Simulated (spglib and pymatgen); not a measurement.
# Er$_{2}$InNi$_{2}$: a form to analyse

An unreduced description of a crystal follows.

```yaml
crystal:
  lattice:
    - [1.90512, -7.03050, 3.65064]
    - [3.81024, 0.00000, 3.65064]
    - [0.00000, 0.00000, 3.65064]
  atoms:
    - { symbol: Er, position: [0.48879, 0.62410, 0.23787] }
    - { symbol: Er, position: [0.93587, 0.90056, 0.51433] }
    - { symbol: In, position: [0.21233, 0.26233, 0.37610] }
    - { symbol: Ni, position: [0.81355, 0.46172, 0.57549] }
    - { symbol: Ni, position: [0.61111, 0.06294, 0.17671] }
```

### Question
Reduce this cell to its standard setting and name the space group.

### Answer
Orthorhombic, point group mmm, Pearson symbol oS10; the primitive cell holds 5 atoms. Sites, in one of the equivalent choices of origin:

Space group Cmmm (No. 65); a = 3.8102 Å, b = 14.0610 Å, c = 3.6506 Å, α = β = γ = 90.00°

```csv
atom,site,symmetry,x,y,z
Er,4j,m2m,0.5000,0.1382,0.5000
In,2a,mmm,0.0000,0.0000,0.0000
Ni,4i,m2m,0.0000,0.1994,0.0000
```

Structure: Materials Project mp-1067986, relaxed with DFT. (spglib and pymatgen; tolerance 0.01 Å.)
